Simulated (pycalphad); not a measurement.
Source of the numbers: pycalphad with the COST 507 light-alloy database (1999); pressure 1 atm. No gas phase is included, though pure Zn would boil below 1450 K. The database dates from 1999; later assessments differ in places, in temperatures and in the compounds included. Diffusion is slow at the low end, where real alloys seldom reach equilibrium.

Molar enthalpy of Cu-20.64Zn (at.%) in equilibrium (SER reference):

```
T (K)  H (kJ/mol)  phases
-----  ----------  ------
1450        38.92  LIQUID
1390        37.03  LIQUID
1330        35.15  LIQUID
1290        33.91  LIQUID
1270        33.30  LIQUID
1230        20.32  FCC_A1
1210        19.73  FCC_A1
1150        17.95  FCC_A1
1090        16.18  FCC_A1
1030        14.42  FCC_A1
970         12.67  FCC_A1
910         10.94  FCC_A1
850          9.21  FCC_A1
790          7.50  FCC_A1
730          5.81  FCC_A1
670          4.15  FCC_A1
610          2.51  FCC_A1
550          0.89  FCC_A1
490         -0.70  FCC_A1
430         -2.27  FCC_A1
370         -3.81  FCC_A1
```

Cooling from 1270 K to 1230 K, across the freezing range, releases 13.0 kJ/mol, or 203 J/g. The slope is 31 J/(mol K) in the liquid and 30 J/(mol K) just below the solidus, where it includes any heat of precipitation. Liquidus 1269 K, solidus 1246 K. Changes were sought between steps of 20 K, so a narrower field can be missed.

FCC_A1 is fcc.
